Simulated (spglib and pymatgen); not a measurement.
## Dy2(WO4)3: a form to analyse

This cell was written in a non-standard basis with a shifted origin.

```
CELL_PARAMETERS angstrom
    -10.51426     0.17802     4.42528
    -11.86775     1.72995    -2.18876
     13.49583    -8.41524     2.99014
ATOMIC_POSITIONS crystal
  Dy 0.61165 0.48485 0.51117
  Dy 0.96725 0.14485 0.84117
  Dy 0.22085 0.14485 0.59477
  Dy 0.86525 0.48485 0.26477
  O  0.59645 0.67905 0.02367
  O  0.13725 0.55405 0.47317
  O  0.52215 0.91765 0.32287
  O  0.69525 0.07565 0.63277
  O  0.24735 0.71205 0.22007
  O  0.11435 0.37325 0.01137
  O  0.97155 0.07705 0.47567
  O  0.58515 0.91765 0.88587
  O  0.57655 0.25645 0.45297
  O  0.31035 0.71205 0.78307
  O  0.53605 0.55405 0.37197
  O  0.23605 0.95065 0.08227
  O  0.86095 0.55265 0.63027
  O  0.25595 0.37325 0.65297
  O  0.88835 0.07705 0.89247
  O  0.50735 0.15285 0.76167
  O  0.32515 0.47685 0.34427
  O  0.94415 0.55265 0.21347
  O  0.81325 0.95065 0.15947
  O  0.90455 0.47685 0.42367
  O  0.29645 0.07565 0.73397
  O  0.71815 0.25645 0.09457
  O  0.92795 0.15285 0.68227
  O  0.01925 0.67905 0.94647
  W  0.40625 0.52165 0.79987
  W  0.42625 0.10805 0.30607
  W  0.79805 0.81485 0.68477
  W  0.03445 0.81485 0.42117
  W  0.71325 0.10805 0.09307
  W  0.11925 0.52165 0.01287
```

**Question.** Find the space group, the conventional cell and the occupied Wyckoff positions.

**Answer.** Monoclinic, point group 2/m, Pearson symbol mS68; the primitive cell holds 34 atoms. Sites, in one of the equivalent choices of origin:

Space group C2/c (No. 15); a = 7.760 Å, b = 11.477 Å, c = 11.409 Å, α = γ = 90.00°, β = 109.48°

```tsv
atom	site	symmetry	x	y	z
Dy	8f	1	0.1650	0.1232	0.0928
W	4e	2	0.0000	0.1318	0.7500
W	8f	1	0.1466	0.6065	0.0501
O	8f	1	0.4321	0.0386	0.0737
O	8f	1	0.0514	0.2815	0.4388
O	8f	1	0.2792	0.1792	0.2981
O	8f	1	0.3689	0.2916	0.1052
O	8f	1	0.1690	0.0397	0.7204
O	8f	1	0.1304	0.0506	0.4600
```

The structure is the DFT-relaxed one (GGA, GGA+U or r2SCAN) of Materials Project entry mp-30960. (spglib and pymatgen; tolerance 0.01 Å.)
